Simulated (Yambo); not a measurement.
Yambo run on PbS (space group R3m, No. 160) under isotropic strain of +0.5 % on all lattice vectors. The wavefunctions come from this Quantum ESPRESSO step (PBE, PseudoDojo stringent norm-conserving files, scalar-relativistic):

```
&CONTROL
  calculation = 'nscf'
  pseudo_dir = './pseudo'
  outdir = './out'
/
&SYSTEM
  ibrav = 0
  nat = 2
  ntyp = 2
  ecutwfc = 88.0
  ecutrho = 352.0
  occupations = 'fixed'
  force_symmorphic = .true.
  nbnd = 235
/
&ELECTRONS
  conv_thr = 2e-09
  diago_full_acc = .true.
  diago_thr_init = 1e-08
/
ATOMIC_SPECIES
S 32.0600 S.upf
Pb 207.2000 Pb.upf
CELL_PARAMETERS angstrom
  2.095684871349   1.209943841190   3.424282009010
 -2.095684539298   1.209944416320   3.424282009010
 -0.000000332052  -2.419888257510   3.424282009010
ATOMIC_POSITIONS crystal
S   0.524858658961   0.524858658961   0.524857749518
Pb   0.019534894697   0.019534894697   0.019533985254
K_POINTS automatic
4 4 4 0 0 0
```

Yambo input:

```
rim_cut
gw0
dyson
el_el_corr
HF_and_locXC
ppa
em1d
RandQpts= 1000000
RandGvec= 1 Ry
EXXRLvcs= 88 Ry
VXCRLvcs= 352 Ry
Chimod= "HARTREE"
% BndsRnXp
 5 | 233 |
%
NGsBlkXp= 15 Ry
% LongDrXp
 1.0 | 1.0 | 1.0 |
%
PPAPntXp= 27.2114 eV
% GbndRnge
 1 | 233 |
%
GTermKind= "BG"
DysSolver= "n"
ExtendOut
% QPkrange
 1 | 1 | 14 | 15 |
 3 | 3 | 14 | 15 |
 12 | 12 | 14 | 15 |
%
```

k points by index: 1 = Γ, 3 = L, 12 = B.

The o-*.qp file then holds:

```
#    K-point    Band    Eo [eV]    E [eV]    E-Eo [eV]    Vxc [eV]    Vnlxc [eV]    Sc|Eo [eV]    Sc|E [eV]    dSc/dw|Eo [eV]    Re(Z)    Im(Z)
#
    1    14    -2.171033    -2.932298    -0.761265    -12.64456    -15.63116    1.992362    2.225332    -8.326001    0.765708    -0.001733
    1    15    5.190410    5.231185    0.040774    -11.99611    -7.047988    -4.896175    -4.907351    -7.436732    0.785362    -0.001210
    3    14    0.000000    -0.551398    -0.551398    -13.89787    -15.12320    0.522347    0.673931    -7.479755    0.784388    -0.001366
    3    15    0.378171    0.128715    -0.249455    -10.04698    -6.795433    -3.560558    -3.501001    -6.499043    0.807208    -0.001307
    12    14    -1.025724    -1.706597    -0.680872    -13.49294    -15.62295    1.250890    1.449133    -7.921801    0.774518    -0.001451
    12    15    2.200545    2.122353    -0.078192    -11.15131    -7.345411    -3.903025    -3.884094    -6.596792    0.804874    -0.001322
```
(The two width columns are left out.) Convergence of these settings isn't established.

Spin-orbit coupling is not included.

Geometry strained from the cell relaxed with PBEsol, atoms relaxed again.

This is not the ordinary phase of the substance; no match was found in the copy of COD used, and its stability was not checked.
